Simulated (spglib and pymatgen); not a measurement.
# Hf3Sb in I-4

Space group I-4 (No. 82); a = b = 11.188 Å, c = 5.658 Å, α = β = γ = 90.00°

```json
[
 {"atom": "Hf", "site": "8g", "symmetry": "1", "x": "0.0238", "y": "0.1455", "z": "0.2248"},
 {"atom": "Hf", "site": "8g", "symmetry": "1", "x": "0.2150", "y": "0.3143", "z": "0.0117"},
 {"atom": "Hf", "site": "8g", "symmetry": "1", "x": "0.0822", "y": "0.6057", "z": "0.0466"},
 {"atom": "Sb", "site": "8g", "symmetry": "1", "x": "0.0338", "y": "0.2095", "z": "0.7230"}
]
```

The cell is strained by +3 % along [100]; perpendicular directions and fractional coordinates are kept.

Q: Which space group has the crystal after this change?

A: Monoclinic, point group 2 (order 2, from 4), Pearson symbol mS32. Sites in one of the equivalent settings:

Space group C2 (No. 5); a = 16.062 Å, b = 5.658 Å, c = 11.188 Å, α = γ = 90.00°, β = 134.15°

```
atom  site  symmetry       x       y       z
----  ----  --------  ------  ------  ------
Hf      4c         1  0.0238  0.2248  0.8784
Hf      4c         1  0.1455  0.7752  0.1693
Hf      4c         1  0.2850  0.5117  0.0993
Hf      4c         1  0.1857  0.4883  0.4707
Hf      4c         1  0.1057  0.4534  0.6879
Hf      4c         1  0.0822  0.0466  0.4765
Sb      4c         1  0.4662  0.2230  0.1757
Sb      4c         1  0.2095  0.2770  0.2433
```

Structure: Materials Project mp-15964, relaxed with DFT. Worked out with spglib and pymatgen to 0.01 Å.
